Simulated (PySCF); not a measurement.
Gas-phase reaction: SiH3 + SiF2 + 2 C3H8 → H + 2 (CH3)3SiF

Method: PySCF energies (xtb for GFN2) plus ideal-gas RRHO corrections (1 bar). † marks an energy on the PBE0/def2-TZVP geometry and frequencies; other levels use their own. MP2 freezes the core. 6-31G* has spherical d functions here. Open shells (unrestricted): SiH3 (multiplicity 2), H (multiplicity 2); the rest are closed-shell singlets. GFN2 has no spin-polarisation term. B3LYP is the form with VWN-RPA correlation. MP2 isn't extrapolated to the basis-set limit; its ΔH°(298 K) is -245.9 kJ in def2-SVP and -300.4 kJ in def2-TZVPP. The harmonic model lacks anharmonicity and excited electronic states, which grow with temperature; levels with a mode under 35 cm⁻¹ are left out. Internal rotation in C3H8, (CH3)3SiF is treated as a harmonic vibration of one conformer, which makes the entropy rough.

ΔH° and ΔS° at 298 K: B3LYP/def2-TZVP† -225 kJ, -191 J/K; GFN2-xTB 72 kJ, -158 J/K; HF/6-31G* -237 kJ, -194 J/K; HF/def2-TZVP† -247 kJ, -191 J/K; MP2/def2-SVP† -246 kJ, -191 J/K.

Question: With the heat capacities included, give log10 K (1 bar) at 600, 800, 1000, 1400, 1600 K from B3LYP/def2-TZVP†, GFN2-xTB, HF/6-31G*, HF/def2-TZVP†, MP2/def2-SVP†.

Answer: 
| T (K) | B3LYP/def2-TZVP† | GFN2-xTB | HF/6-31G* | HF/def2-TZVP† | MP2/def2-SVP† |
|---|---|---|---|---|---|
| 600 | 10.2 | -14.0 | 11.0 | 12.1 | 12.0 |
| 800 | 5.8 | -12.1 | 6.3 | 7.2 | 7.1 |
| 1000 | 3.3 | -10.8 | 3.6 | 4.4 | 4.3 |
| 1400 | 0.5 | -9.1 | 0.7 | 1.3 | 1.3 |
| 1600 | -0.3 | -8.6 | -0.1 | 0.4 | 0.4 |
